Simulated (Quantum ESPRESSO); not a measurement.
# An isovalent swap in BaO: field gradients

Host, cell and atoms relaxed with PBE and no dispersion term (field gradients by PBE PAW (JTH datasets; density from pw.x of a modified build of Quantum ESPRESSO, gradients reconstructed from it by a script), 22.5 Ha, k-mesh 7×7×4 through Γ):

```json
[
 {"site": "Ba (atoms 1, 2)", "site symmetry": "-6m2", "Vzz (10²¹ V/m²)": "-11.17", "η_Q": "0.00", "∣C_Q∣ (MHz)": "66.2 (¹³⁷Ba)"},
 {"site": "O (atoms 3, 4)", "site symmetry": "-3m", "Vzz (10²¹ V/m²)": "under 0.2", "η_Q": "–", "∣C_Q∣ (MHz)": "under 0.12 (¹⁷O)"}
]
```

Its cell: a = 3.840 Å, b = 3.840 Å, c = 6.677 Å, α = 90.00°, β = 90.00°, γ = 120.00°.

Changed cell (atom 3 is the new one; 22.5 Ha, k-mesh 7×7×4 through Γ):

```yaml
crystal:
  lattice:
    - [4.11380, 0.00000, 0.00000]
    - [-2.05690, 3.56265, 0.00000]
    - [0.00000, 0.00000, 7.26524]
  atoms:
    - { symbol: Ba, position: [0.33333, 0.66667, 0.22051] }
    - { symbol: Ba, position: [0.66667, 0.33333, 0.77949] }
    - { symbol: S, position: [0.00000, 0.00000, 0.50000] }
    - { symbol: O, position: [0.00000, 0.00000, 0.00000] }
```
The cell was made here from a computed Materials Project entry: one of 2 O replaced by S, cell and atoms relaxed (PBE without dispersion, pw.x of Quantum ESPRESSO, symmetry kept). The parent is BaO in P6₃/mmc; whether this form has been observed was not checked. The swapped cell is a model, not a known phase. Stability against distortions was not tested.

Quadrupole moments taken as inputs (sizes, barn, from the tables of PySCF and pymatgen): ¹³⁷Ba 0.245, ¹⁷O 0.0256, ³³S 0.0678.

Convention: |Vzz| is the largest principal value, η_Q = (Vxx − Vyy)/Vzz, |C_Q| = |eQVzz/h|. Cores are frozen. Against all-electron runs on small test molecules, this scheme's |Vzz| missed by −3 % on S, −2 to +6 % on O. Ba had no test against all-electron runs. Spin–orbit coupling is left out, a limit on Ba.

Problem. What do the sites of the changed cell show?

Solution. 
```csv
site,distance to atom 3 (Å),Vzz (10²¹ V/m²),η_Q,∣C_Q∣ (MHz)
"Ba (atoms 1, 2)",3.12,-7.34,0.00,43.5
S (atom 3),–,0.62,0.00,1.02
O (atom 4),3.63,-0.64,0.00,0.40
```
The swap repeats in every cell, so this is an ordered compound and not a dilute impurity.
